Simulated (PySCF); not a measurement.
Gas-phase reaction: 3 AlCl2 + H = 2 AlCl3 + AlH

Computed with PySCF and rigid-rotor harmonic-oscillator thermochemistry at 1 bar. Table values come from the NASA 1993 polynomials. After a fit of one offset per element over all species, the range-separated, M06-2X, PBE0/def2-QZVP and CCSD(T)/def2-TZVPP enthalpies, where run, lie to one side of the table for AlCl2 (+44 kJ/mol), AlH (-36 kJ/mol): a fault of the table's entry, another state or a shared error of the levels is possible; this was not checked at source. † marks an energy on the PBE0/def2-TZVP geometry and frequencies; other levels use their own. MP2 freezes the core. 6-31G* has spherical d functions here. Open shells (unrestricted): AlCl2 (multiplicity 2), H (multiplicity 2); the rest are closed-shell singlets. B3LYP is the form with VWN-RPA correlation. For this reaction the table lies outside the span of B3LYP, CCSD(T), M06-2X, MP2, PBE0, r2SCAN, ωB97M-V, ωB97X-V in their largest bases here; which side is off was not settled. MP2 isn't extrapolated to the basis-set limit. The table's entry may be an old estimate for AlCl2, AlCl3, AlH (not checked at source).

```
level               ΔH°(298 K), kJ
------------------  --------------
table                       -286.8
B3LYP/6-31G*            (withheld)
B3LYP/def2-TZVP†        (withheld)
BLYP/def2-TZVP†             -427.3
HF/6-31G*                   -316.4
M06-2X/def2-TZVP†           -428.1
MP2/def2-TZVPP†         (withheld)
PBE/def2-SVP                -417.4
PBE/def2-TZVP†              -406.4
PBE0/def2-TZVP              -416.8
ωB97M-V/def2-TZVP†      (withheld)
```

Q: What belongs in the gaps?

A: 
- B3LYP/6-31G*, ΔH°(298 K), kJ: -434.9
- B3LYP/def2-TZVP†, ΔH°(298 K), kJ: -442.7
- MP2/def2-TZVPP†, ΔH°(298 K), kJ: -442.2
- ωB97M-V/def2-TZVP†, ΔH°(298 K), kJ: -488.5
